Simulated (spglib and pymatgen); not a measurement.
## Nd3Zn11 in Immm

Space group Immm (No. 71); a = 4.4584 Å, b = 9.0714 Å, c = 13.1337 Å, α = β = γ = 90.00°

```
atom  site  symmetry       x       y       z
----  ----  --------  ------  ------  ------
Nd      4i       mm2  0.0000  0.0000  0.3014
Nd      2a       mmm  0.0000  0.0000  0.0000
Zn      8l       m..  0.0000  0.3624  0.3380
Zn      4h       m2m  0.0000  0.1984  0.5000
Zn      8l       m..  0.0000  0.2779  0.1380
Zn      2d       mmm  0.0000  0.5000  0.0000
```

All Nd atoms are moved by 0.15 Å along [110], the rest is kept.

### Question
Give the symmetry of the changed crystal and its independent sites.

### Answer
Monoclinic, point group m (order 2, from 8), Pearson symbol mS28. Sites in one of the equivalent settings:

Space group Cm (No. 8); a = 10.1078 Å, b = 13.1337 Å, c = 4.4584 Å, α = γ = 90.00°, β = 116.17°

| atom | site | symmetry | x | y | z |
|---|---|---|---|---|---|
| Nd | 4b | 1 | 0.4852 | 0.1986 | 0.0000 |
| Nd | 2a | m | 0.9852 | 0.0000 | 0.0000 |
| Zn | 4b | 1 | 0.6376 | 0.3380 | 0.6376 |
| Zn | 4b | 1 | 0.3624 | 0.3380 | 0.3624 |
| Zn | 2a | m | 0.8016 | 0.5000 | 0.8016 |
| Zn | 2a | m | 0.1984 | 0.5000 | 0.1984 |
| Zn | 4b | 1 | 0.7221 | 0.1380 | 0.7221 |
| Zn | 4b | 1 | 0.2779 | 0.1380 | 0.2779 |
| Zn | 2a | m | 0.0000 | 0.5000 | 0.5000 |

The structure is the DFT-relaxed one (GGA, GGA+U or r2SCAN) of Materials Project entry mp-1103818. By spglib and pymatgen, symprec 0.01 Å.
